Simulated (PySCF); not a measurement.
Gas-phase reaction: 4 H₂O + 2 Si → Si(OH)₄ + SiH₄

Energies from PySCF, thermal terms from the rigid-rotor harmonic-oscillator model, ideal gas at 1 bar. † marks an energy on the PBE0/def2-TZVP geometry and frequencies. CCSD(T) freezes the core. Open shells (unrestricted): Si (multiplicity 3, electronic degeneracy 9); the rest are closed-shell singlets. Spin-orbit splitting is ignored; it lowers the true energy and changes the entropy of Si. CCSD(T) isn't extrapolated to the basis-set limit; its ΔH°(298 K) is -1151.8 kJ in def2-SVP and -1222.1 kJ in def2-TZVPP. The harmonic model lacks anharmonicity and excited electronic states, which grow with temperature; levels with a mode under 35 cm⁻¹ are left out. Internal rotation in Si(OH)₄ is treated as a harmonic vibration of one conformer, which makes the entropy rough.

```
level               ΔE electronic, kJ  ΔH°(298 K), kJ  ΔS°(298 K), J/K  ΔG°(1600 K), kJ
------------------  -----------------  --------------  ---------------  ---------------
BLYP/def2-TZVP†                 -1185           -1197             -558             -334
CCSD(T)/def2-SVP†               -1140           -1152             -558             -289
HF/def2-TZVP†                   -1102           -1114             -558             -251
M06-2X/def2-TZVP†               -1301           -1313             -558             -450
PBE/def2-TZVP†                  -1215           -1227             -558             -364
PBE0/def2-QZVP†                 -1214           -1226             -558             -363
ωB97X-V/def2-TZVP†              -1306           -1317             -558             -454
```
ΔH° is lowest at ωB97X-V/def2-TZVP† and highest at HF/def2-TZVP†. No reference value is set beside these.
